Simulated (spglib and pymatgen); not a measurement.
## NdScO$_{3}$: one structure

Space group Pnma (No. 62); a = 5.8099 Å, b = 8.0298 Å, c = 5.5804 Å, α = 90.00°, β = 90.00°, γ = 90.00°

```csv
atom,site,symmetry,x,y,z
Nd,4c,.m.,0.4434,0.2500,0.4846
Sc,4b,-1,0.0000,0.0000,0.5000
O,4c,.m.,0.0412,0.2500,0.6098
O,8d,1,0.1993,0.0577,0.1979
```

Q: Which lines does a powder of this crystal give with Cu Kα radiation (λ = 1.54184 Å)?

A: Simulated powder pattern, Cu Kα, λ = 1.54184 Å (kinematic, ideal powder, no thermal factors, no anomalous dispersion; the 30 strongest lines at most, above 1 %, up to 2θ = 90°):

```csv
2θ (°),I/Imax (%),hkl
22.09,27,(101)
22.14,17,(020)
24.74,17,(111)
30.78,20,(200)
31.47,100,(121)
32.08,23,(002)
32.78,10,(210)
37.47,4.4,(112)
38.24,11,(220)
39.32,14,(022)
40.47,7.1,(131)
45.05,20,(202)
45.17,15,(040)
46.11,6.7,(230)
46.53,11,(212)
50.83,6.3,(141)
51.21,17,(311)
55.17,8.9,(321)
55.65,9.4,(240)
56.47,12,(042)
56.80,23,(123)
61.38,8.9,(331)
65.28,4.4,(410)
65.70,10,(242)
71.27,4.4,(313)
74.60,5.3,(412)
74.75,8.4,(161)
79.39,4.8,(351)
83.22,5.4,(432)
86.38,4.7,(511)
```

The structure is the DFT-relaxed one (GGA, GGA+U or r2SCAN) of Materials Project entry mp-31117. Analysis: spglib and pymatgen, 0.01 Å.
